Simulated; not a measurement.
Input:

Input for the program:
```yaml
crystal:
  periodic: [false, false, false]
  atoms:
    - {symbol: Be, position_ang: [-1.08798681, -0.64175935, 0.00467535]}
    - {symbol: Be, position_ang: [1.09965026, -0.62090850, 0.02888198]}
    - {symbol: Be, position_ang: [-0.01166345, 1.26266785, -0.03355733]}
basis:
  gaussian:
    orbitals: def2-TZVP
hamiltonian:
  xc: b3lyp
  dispersion: d3bj
phonons: {temperatures: {t_min: 298.15, t_max: 298.15, t_step: 100}}
```

Q: What final total energy does it print?

A: -44.06775 Eh (B3LYP-D3(BJ)/def2-TZVP). The basis has 57 functions.
